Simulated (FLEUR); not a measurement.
Worked example: self-consistent single point of CaF2 (Fm-3m, 3 atoms in the cell) in FLEUR.

Method of the run: PBEsol, all-electron FLAPW (FLEUR), scalar-relativistic valence.

```
CaF2
1.0
    0.00000     2.76522     2.76522
    2.76522     0.00000     2.76522
    2.76522     2.76522     0.00000
Ca F
1 2
Direct
  0.00000   0.00000   0.00000
  0.25000   0.25000   0.25000
  0.75000   0.75000   0.75000
```

Reference input (self-consistent single point, DFT, PBE, all-electron FLAPW (FLEUR), scalar-relativistic valence): Kmax = 4 1/bohr; GmaxXC = 12 1/bohr; xcFunctional = pbe; jspins = 1; l_soc = F; mode = hist; fermiSmearingEnergy = 0.00036749 Htr; mesh (inpgen div1-3) = 8 8 8; inpgen gamma flag = true; Gmax = 12 1/bohr; numbands = 0; maxIterBroyd = 15. This run's input differs from it in these lines:

```diff
@@ -15,2 +15,3 @@
 &comp jspins=1 /
+&exco xctyp='PBEs' /
 &kpt div1=8 div2=8 div3=8 gamma=t /
@@ -27,3 +28,3 @@
       <coreElectrons ctail="T" frcor="F" kcrel="0" coretail_lmax="0"/>
-      <xcFunctional name="pbe" relativisticCorrections="F"/>
+      <xcFunctional name="PBEs" relativisticCorrections="F"/>
       <magnetism jspins="1"/>
```

The program printed (abridged):

```
 Iteration:     1   Distance:      12.68578150 me/bohr^3
 Iteration:     2   Distance:      10.96362729 me/bohr^3
 Iteration:     3   Distance:       5.17667360 me/bohr^3
 Iteration:     4   Distance:       3.86890256 me/bohr^3
 Iteration:     5   Distance:       0.67545399 me/bohr^3
   [... 5 lines left out ...]
 Iteration:    11   Distance:       0.00252844 me/bohr^3
 Iteration:    12   Distance:       0.00054039 me/bohr^3
 Iteration:    13   Distance:       0.00046848 me/bohr^3
 Iteration:    14   Distance:       0.00000956 me/bohr^3
 Run finished successfully
 Stop message:
   Structural relaxation: Done

[file out, last iteration]
             iter=     15
[...]
          total density-effective poten   -1.3777506494E+03
          total charge density-energy d   -5.5552808036E+01
 Updated energy parameters for spin:           1
[...]
 fermi energy and band-weighting factors:
    0.427475    0.427475    0.632081

[...]
FERMIE:
          first approx. to ef    (T=0)  :   0.023223 htr   (energy of the highest occ. eigenvalue)
          number of occ. states  (T=0)  :        348
          first approx. to seigv (T=0)  :  -9.195102 htr
          sum of weights of occ. states :  12.000000
          sum of semicore charge        :   0.000000 e
FERHIS:  Fermi-Energy by histogram:
          bandgap                     :   0.258887 htr
   [... lines left out ...]
          charge neutrality (T=0)     :   0.000000    (zero if the highest occ. eigenvalue is "entirely" occupied)
 Direct bandgap for spin            1 :   0.27024243817157517       Htr
 ---->    free energy=                      -878.9887848722 htr
   [... lines left out ...]
      extrapolation for T->0
 ---->    total electron energy=            -878.9887848722 htr
 ***** TOTAL FORCES ON ATOMS *****
 TOTAL FORCE FOR ATOM TYPE=  1  X=  0.000   Y=  0.000   Z=  0.000
                       FX_TOT= 0.000000 FY_TOT= 0.000000 FZ_TOT= 0.000000
 TOTAL FORCE FOR ATOM TYPE=  2  X=  2.613   Y=  2.613   Z=  2.613
                       FX_TOT= 0.000000 FY_TOT= 0.000000 FZ_TOT= 0.000000
 Structural relaxation: Done
```

The run converged in 14 iterations. FLEUR gives forces in its relaxation mode, with a further iteration, so its stop message speaks of a relaxation. Against the reference run the gap on the mesh goes from 7.213 to 7.045 eV.

The starting cell has typed, rounded lattice constants, without a prior relaxation at this level. Its lattice was rescaled by a random factor within 2.5 % of one. Values depend on the basis (sphere radii, cutoffs, local orbitals), which need not be converged.
